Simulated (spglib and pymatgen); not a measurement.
# CaRhO$_{3}$ structure problem

```
CELL_PARAMETERS angstrom
      5.58872     0.00000     0.00000
      0.00000     7.62859     0.00000
      0.00000     0.00000     5.30813
ATOMIC_POSITIONS crystal
  Ca 0.56420 0.25000 0.51839
  Ca 0.43580 0.75000 0.48161
  Ca 0.93580 0.75000 0.01839
  Ca 0.06420 0.25000 0.98161
  Rh 0.00000 0.00000 0.50000
  Rh 0.50000 0.00000 0.00000
  Rh 0.50000 0.50000 0.00000
  Rh 0.00000 0.50000 0.50000
  O  0.96588 0.25000 0.39747
  O  0.03412 0.75000 0.60253
  O  0.53412 0.75000 0.89747
  O  0.46588 0.25000 0.10253
  O  0.80216 0.05121 0.80758
  O  0.19784 0.94879 0.19242
  O  0.69784 0.94879 0.30758
  O  0.30216 0.05121 0.69242
  O  0.30216 0.44879 0.69242
  O  0.69784 0.55121 0.30758
  O  0.19784 0.55121 0.19242
  O  0.80216 0.44879 0.80758
```

### Question
Convert this structure to an XYZ file.

### Answer

```xyz
20
Lattice="5.5887 0.0000 0.0000 0.0000 7.6286 0.0000 0.0000 0.0000 5.3081" Properties=species:S:1:pos:R:3 pbc="T T T"
Ca     3.1532     1.9071     2.7517
Ca     2.4356     5.7214     2.5564
Ca     5.2299     5.7214     0.0976
Ca     0.3588     1.9071     5.2105
Rh     0.0000     0.0000     2.6541
Rh     2.7944     0.0000     0.0000
Rh     2.7944     3.8143     0.0000
Rh     0.0000     3.8143     2.6541
O      5.3980     1.9071     2.1098
O      0.1907     5.7214     3.1983
O      2.9850     5.7214     4.7639
O      2.6037     1.9071     0.5442
O      4.4830     0.3907     4.2867
O      1.1057     7.2379     1.0214
O      3.9000     7.2379     1.6327
O      1.6887     0.3907     3.6755
O      1.6887     3.4236     3.6755
O      3.9000     4.2050     1.6327
O      1.1057     4.2050     1.0214
O      4.4830     3.4236     4.2867
```

Structure: Materials Project mp-1181917, relaxed with DFT. Worked out with spglib and pymatgen to 0.01 Å.
